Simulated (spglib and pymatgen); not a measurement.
Tm₅BiPt₂ structure problem

The cell below is in an arbitrary setting: basis, origin, orientation and order of atoms are not standard.

```xyz
16
Lattice="2.1936 8.4044 0.4144 -2.3957 6.4079 -5.3681 -0.7926 6.7510 8.4123" Properties=species:S:1:pos:R:3 pbc="T T T"
Bi    -1.7289     8.2907    -3.0771
Bi    -2.1252    11.6662     1.1291
Pt     0.6739     6.3864     2.1537
Pt    -1.0139     9.2001     4.7325
Pt     0.0614    15.5670     1.6808
Pt    -0.4444     4.3490    -1.3124
Tm     1.1242    11.0900     5.3738
Tm     0.8830    12.7651     1.8517
Tm    -1.9667    11.9449     4.3965
Tm     0.0979     7.0956    -0.6248
Tm    -0.3890    10.8634    -1.5393
Tm     0.6373    14.8578     4.4593
Tm    -0.1478     9.1883     1.9828
Tm    -1.2265    17.5561     3.4393
Tm    -0.2842     8.3551     7.4359
Tm    -0.8302    14.1806    -0.7668
```

What is the symmetry of this crystal? Give space group, standard cell and sites.

Tetragonal, point group 4/mmm, Pearson symbol tI32; the primitive cell holds 16 atoms. Sites, in one of the equivalent choices of origin:

Space group I4/mcm (No. 140); a = b = 7.6476 Å, c = 13.6198 Å, α = β = γ = 90.00°

```
atom  site  symmetry       x       y       z
----  ----  --------  ------  ------  ------
Tm      4c     4/m..  0.0000  0.0000  0.0000
Tm     16l       ..m  0.3450  0.1550  0.1360
Bi      4a       422  0.0000  0.0000  0.2500
Pt      8h      m.2m  0.1407  0.3593  0.0000
```

Structure: Materials Project mp-1207970, relaxed with DFT. Analysis: spglib and pymatgen, 0.01 Å.
